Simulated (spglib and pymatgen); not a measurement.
```cif
data_H4I2Li2O2
_chemical_formula_sum 'Li2 H4 I2 O2'
_space_group_name_H-M_alt 'Pmma'
_space_group_IT_number 51
_space_group_name_Hall '-P 2a 2a'
_cell_length_a 6.43450
_cell_length_b 4.39710
_cell_length_c 5.62025
_cell_angle_alpha 90.000
_cell_angle_beta 90.000
_cell_angle_gamma 90.000
loop_
_space_group_symop_operation_xyz
  'x, y, z'
  '-x, -y, -z'
  '-x+1/2, -y, z'
  'x+1/2, y, -z'
  'x+1/2, -y, -z'
  '-x+1/2, y, z'
  '-x, y, -z'
  'x, -y, z'
loop_
_atom_site_label
_atom_site_type_symbol
_atom_site_symmetry_multiplicity
_atom_site_Wyckoff_symbol
_atom_site_fract_x
_atom_site_fract_y
_atom_site_fract_z
_atom_site_occupancy
Li1 Li 2 b 0.00000 0.50000 0.00000 1
H1 H 4 k 0.25000 0.32450 0.64717 1
I1 I 2 e 0.25000 0.00000 0.25455 1
O1 O 2 f 0.75000 0.50000 0.24296 1
```

Problem. Describe the stacking of atomic layers parallel to (100) and the surface mesh of an ideal cut.

Solution. Surface mesh 4.397 Å × 5.620 Å, angle 90.0°, area 24.71 Å². The stacking repeats (up to a lateral shift) every 6.434 Å. Layers (atoms within 0.1 Å grouped), per mesh:

```csv
layer,height (Å),atoms,gap to next (Å)
1,0.00,H2 I O,1.61
2,1.61,Li,1.61
3,3.22,H2 I O,1.61
4,4.83,Li,1.61
```

Structure: Materials Project mp-1180504, relaxed with DFT. By spglib and pymatgen, symprec 0.01 Å.
